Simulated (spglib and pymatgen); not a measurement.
**PrPt5: a form to analyse**

```cif
data_PrPt5
_chemical_formula_sum 'Pr1 Pt5'
_space_group_name_H-M_alt 'P6/mmm'
_space_group_IT_number 191
_space_group_name_Hall '-P 6 2'
_cell_length_a 5.40389
_cell_length_b 5.40389
_cell_length_c 4.40081
_cell_angle_alpha 90.000
_cell_angle_beta 90.000
_cell_angle_gamma 120.000
loop_
_atom_site_label
_atom_site_type_symbol
_atom_site_symmetry_multiplicity
_atom_site_Wyckoff_symbol
_atom_site_fract_x
_atom_site_fract_y
_atom_site_fract_z
_atom_site_occupancy
Pr1 Pr 1 a 0.00000 0.00000 0.00000 1
Pt1 Pt 2 c 0.33333 0.66667 0.00000 1
Pt2 Pt 3 g 0.50000 0.50000 0.50000 1
```

Problem. Compute the powder pattern for Cu Kα radiation (λ = 1.54184 Å).

Solution. Simulated powder pattern, Cu Kα, λ = 1.54184 Å (kinematic, ideal powder, no thermal factors, no anomalous dispersion; the 30 strongest lines at most, above 1 %, up to 2θ = 90°):

```
2θ (°)  I/Imax (%)         hkl
------  ----------  ----------
18.96           35  (1 0 -1 0)
27.83          9.2  (1 0 -1 1)
33.16           17  (1 1 -2 0)
38.47           28  (2 0 -2 0)
39.12          100  (1 1 -2 1)
41.02           35      (0002)
43.82           57  (2 0 -2 1)
45.55          7.9  (1 0 -1 2)
51.68          5.5  (2 1 -3 0)
53.72          8.5  (1 1 -2 2)
56.03          2.6  (2 1 -3 1)
57.49           18  (2 0 -2 2)
59.23          3.2  (3 0 -3 0)
63.24           25  (3 0 -3 1)
68.00          5.0  (2 1 -3 2)
69.59           22  (2 2 -4 0)
72.87          2.1  (3 1 -4 0)
73.45           16  (1 1 -2 3)
74.57          3.3  (3 0 -3 2)
76.52          1.0  (3 1 -4 1)
76.67           12  (2 0 -2 3)
82.43          3.2  (4 0 -4 0)
84.07           28  (2 2 -4 2)
85.97          9.0  (4 0 -4 1)
87.19          2.7  (3 1 -4 2)
88.97          4.1      (0004)
```

The structure is the DFT-relaxed one (GGA, GGA+U or r2SCAN) of Materials Project entry mp-1037. By spglib and pymatgen, symprec 0.01 Å.
